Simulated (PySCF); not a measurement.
Gas-phase reaction: 2 CH2F2 + 2 C3H7 (n-propyl) → CH2FCF3 + 2 C3H8

Energies from PySCF, thermal terms from the rigid-rotor harmonic-oscillator model, ideal gas at 1 bar. † marks an energy on the PBE0/def2-TZVP geometry and frequencies; other levels use their own. MP2 freezes the core. 6-31G* has spherical d functions here. Open shells (unrestricted): C3H7 (n-propyl) (multiplicity 2); the rest are closed-shell singlets. B3LYP is the form with VWN-RPA correlation. MP2 isn't extrapolated to the basis-set limit.

B3LYP/6-31G* gives ΔH°(298 K) = -428 kJ.

### Question
What do MP2/def2-SVP†, PBE/def2-SVP, PBE/def2-TZVP† give?

### Answer
MP2/def2-SVP†: -450 kJ; PBE/def2-SVP: -437 kJ; PBE/def2-TZVP†: -401 kJ. For scale, ΔH°(298 K) is -428 kJ at this level, -426 kJ at ωB97M-V/def2-TZVP†, and runs from -489 to -290 kJ over the 19 levels computed († marks an energy on the PBE0/def2-TZVP geometry).
